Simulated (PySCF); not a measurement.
Chain-length series, n-germane fluoro/fluoro (end groups after the name). All species are isolated molecules in the gas phase. One relaxed conformer stands for each flexible species; it need not be the lowest. Strings in code marks are SMILES.

The numbers are results of PySCF with PBE-D3(BJ)/def2-TZVP // PBE-D3(BJ)/def2-SVP, not measurements. 

| n | species | HOMO (eV) |
|---|---|---|
| 2 | `[F][GeH2][GeH2][F]` (F–Ge–Ge–F torsion 177°) | -7.29 |
| 3 | `[F][GeH2][GeH2][GeH2][F]` (F–Ge–Ge–Ge torsion 178°, Ge–Ge–Ge–F torsion 178°) | -7.12 |
| 4 | `[F][GeH2][GeH2][GeH2][GeH2][F]` | -6.87 |
| 5 | `[GeH2]([GeH2][GeH2][GeH2][GeH2][F])[F]` | -6.69 |
| 6 | `[F][GeH2][GeH2][GeH2][GeH2][GeH2][GeH2][F]` | -6.55 |
| 7 | `[GeH2]([GeH2][GeH2][GeH2][GeH2][GeH2][F])[GeH2][F]` | -6.44 |
| 8 | `[F][GeH2][GeH2][GeH2][GeH2][GeH2][GeH2][GeH2][GeH2][F]` | -6.34 |
| 9 | `[F][GeH2][GeH2][GeH2][GeH2][GeH2][GeH2][GeH2][GeH2][GeH2][F]` | -6.27 |

Question: Fit the HOMO to a + b/n by least squares and give the limit of the infinite chain.

Answer: a = -6.08 eV and b = -2.69 eV, with a largest residual of 0.14 eV. The limit a is a rough one, since such series level off at large n.
